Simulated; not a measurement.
Band structure of FeN2 (P1, 6 atoms in the cell).

```
FeN2
1.0
    3.87171     0.00000     0.00000
    0.00000     4.62945     0.00000
    0.00000     0.00000     2.57668
Fe N
2 4
Direct
  0.01576   0.00887   0.52611
  0.50031   0.49290   0.01579
  0.85799   0.40639   0.50679
  0.15640   0.59066   0.47330
  0.34115   0.09805   0.00404
  0.62839   0.90312   0.97397
```

Method: LDA (PW92), PAW files made with PBE (plane waves).

Settings: basis.ecutwfc = 420 eV; kpoints.mp_grid.grid = 5 4 7; hamiltonian.xc = lda; hamiltonian.pseudopotentials = {kind: paw} (the program's default PAW files); scf.occupations.method = fermi_dirac; scf.occupations.width = 0.1 eV; kpoints.band_path.npoints = 8.

The starting cell comes from a database of computed structures (which also holds hypothetical and non-ambient phases and stackings), without a prior relaxation at this level. Its atoms were displaced at random from the sites of space group no. 58. Spin polarisation is off, so a magnetic state, if there is one, cannot be reached.

Levels in eV from the Fermi level, bands 23 to 30:
| point | 23 | 24 | 25 | 26 | 27 | 28 | 29 | 30 |
|---|---|---|---|---|---|---|---|---|
| Γ | -1.24 | -1.05 | -0.50 | -0.46 | -0.24 | -0.18 | 3.02 | 4.60 |
| X | -0.65 | -0.57 | -0.20 | -0.12 | 0.50 | 0.52 | 2.28 | 2.48 |
| S | -1.31 | -1.26 | -0.48 | -0.43 | 0.76 | 0.83 | 3.06 | 3.12 |
| Y | -0.77 | -0.57 | -0.26 | -0.23 | 1.41 | 1.80 | 2.23 | 2.73 |
| Z | -0.99 | -0.89 | -0.07 | 0.08 | 0.35 | 0.51 | 2.56 | 2.64 |
| U | -1.05 | -0.73 | -0.42 | -0.31 | 0.49 | 0.52 | 1.88 | 1.91 |
| R | -0.78 | -0.63 | -0.46 | 0.02 | 0.58 | 0.62 | 2.88 | 3.39 |
| T | -0.55 | -0.50 | -0.06 | 0.06 | 1.47 | 1.73 | 2.06 | 2.33 |

Bands cross the Fermi level along this path, so the cell is metallic at this level.

Keys are those of the program.
